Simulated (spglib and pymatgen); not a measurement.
```cif
data_F16V4
_chemical_formula_sum 'V4 F16'
_space_group_name_H-M_alt 'C2/c'
_space_group_IT_number 15
_space_group_name_Hall '-C 2yc'
_cell_length_a 11.26928
_cell_length_b 5.03405
_cell_length_c 5.27905
_cell_angle_alpha 90.000
_cell_angle_beta 94.478
_cell_angle_gamma 90.000
loop_
_atom_site_label
_atom_site_type_symbol
_atom_site_symmetry_multiplicity
_atom_site_Wyckoff_symbol
_atom_site_fract_x
_atom_site_fract_y
_atom_site_fract_z
_atom_site_occupancy
V1 V 4 c 0.25000 0.25000 0.00000 1
F1 F 8 f 0.10368 0.14259 0.00284 1
F2 F 8 f 0.28952 0.06604 0.31637 1
```

Decompose the zone-centre vibrations into irreducible representations and say which are IR or Raman active.

Point group 2/m, 10 atoms in the primitive cell, 30 modes. Γ = 6Ag + 6Bg + 9Au + 9Bu. Acoustic: Au + 2Bu. IR active: 8Au + 7Bu. Raman active: 6Ag + 6Bg. Silent: none. (Labels as in phonopy's character tables, standard setting.)

The structure is the DFT-relaxed one (GGA, GGA+U or r2SCAN) of Materials Project entry mp-759867. Worked out with spglib and pymatgen to 0.01 Å.
